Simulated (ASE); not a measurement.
InP (zinc blende), cell In32P32, begun in the crystal structure, above the temperature where the real material decomposes or loses its volatile element at ambient pressure [in the run: it stayed crystalline; mean temperature 954 K (target 1000 K)]; MD at a mean temperature of 954 K and a mean pressure of 0.0 GPa, 3.0 ps sampled (in preparation the cell's shape was held).

### Question
What is the computed first peak of g(In-In); P-In-P angle; first peak of g(In-P); density (the machine-learned potential CHGNet 0.3.0 (ASE))?

### Answer

| Quantity | Result |
|---|---|
| first peak of g(In-In) | 4.19 Å, height 3.4 |
| P-In-P angle | mean 108°, spread 13°, most frequent near 110° |
| first peak of g(In-P) | 2.56 Å, height 6.8 |
| density | 4.55 g/cm³ |
